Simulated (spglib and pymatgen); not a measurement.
```cif
data_NV
_chemical_formula_sum 'V1 N1'
_space_group_name_H-M_alt 'P-6m2'
_space_group_IT_number 187
_space_group_name_Hall 'P -6 2'
_cell_length_a 2.73390
_cell_length_b 2.73390
_cell_length_c 2.64135
_cell_angle_alpha 90.000
_cell_angle_beta 90.000
_cell_angle_gamma 120.000
loop_
_atom_site_label
_atom_site_type_symbol
_atom_site_symmetry_multiplicity
_atom_site_Wyckoff_symbol
_atom_site_fract_x
_atom_site_fract_y
_atom_site_fract_z
_atom_site_occupancy
V1 V 1 e 0.66667 0.33333 0.00000 1
N1 N 1 d 0.33333 0.66667 0.50000 1
```

**Question.** Do the factor-group analysis of the Γ-point phonons.

**Answer.** Point group -6m2, 2 atoms in the primitive cell, 6 modes. Γ = 2E' + 2A2''. Acoustic: E' + A2''. IR active: E' + A2''. Raman active: E'. Silent: none. (Labels as in phonopy's character tables, standard setting.)

The structure is the DFT-relaxed one (GGA, GGA+U or r2SCAN) of Materials Project entry mp-1018027. Analysis: spglib and pymatgen, 0.01 Å.
